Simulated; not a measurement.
The lowest singlet and triplet of C2H4 (SMILES [CH]C); geometries from B3LYP-D3(BJ)/def2-TZVP, each state relaxed from the structure named, with no frequency check.
Singlet at the triplet's geometry (charge 0, multiplicity 1):
```xyz
6

C      0.79330    -0.28875    -0.10908
C     -0.59406     0.13850     0.04367
H      1.75275     0.14105     0.14000
H     -0.86476     0.29820     1.09750
H     -1.28308    -0.61378    -0.35218
H     -0.80033     1.07602    -0.49286
```

A positive gap puts the triplet lower; no zero-point energy. R- takes a restricted singlet. U- takes an unrestricted singlet (broken symmetry where lower, unprojected). The triplet is unrestricted in single-reference levels. Active spaces average the two states.

Correlated levels freeze the cores.

The values were computed with an electronic-structure code. Each number belongs to the level named beside it.

```
level                                     gap E(singlet) − E(triplet), vertical, at the triplet's geometry (eV)
----------------------------------------  ---------------------------------------------------------------------
U-HF/cc-pVTZ (spin-contaminated)                                                                          0.662
R-SVWN5/def2-TZVPP                                                                                        0.803
U-r2SCAN/def2-TZVPP (spin-contaminated)                                                                   0.332
R-BHLYP/def2-TZVPP                                                                                   (withheld)
U-wB97M-V/def2-TZVPP (spin-contaminated)                                                             (withheld)
R-CCSD(T)/cc-pVQZ                                                                                         0.744
SA-CASSCF(2,2)/cc-pVQZ                                                                                    0.921
FIC-NEVPT4(SD) on SA-CASSCF(2,2)/cc-pVDZ                                                                  0.924
FIC-MRCISD+Q on SA-CASSCF(2,2)/cc-pVTZ                                                                    0.755
```

**Question.** Some entries are withheld; supply them.

**Answer.** 
- R-BHLYP/def2-TZVPP, gap E(singlet) − E(triplet), vertical, at the triplet's geometry (eV): 0.882
- U-wB97M-V/def2-TZVPP (spin-contaminated), gap E(singlet) − E(triplet), vertical, at the triplet's geometry (eV): 0.408

Doubts at one or more of the structures used: a restricted determinant that unrestricted orbitals would lower (R-SVWN5/def2-TZVPP, R-BHLYP/def2-TZVPP, R-CCSD(T)/cc-pVQZ).
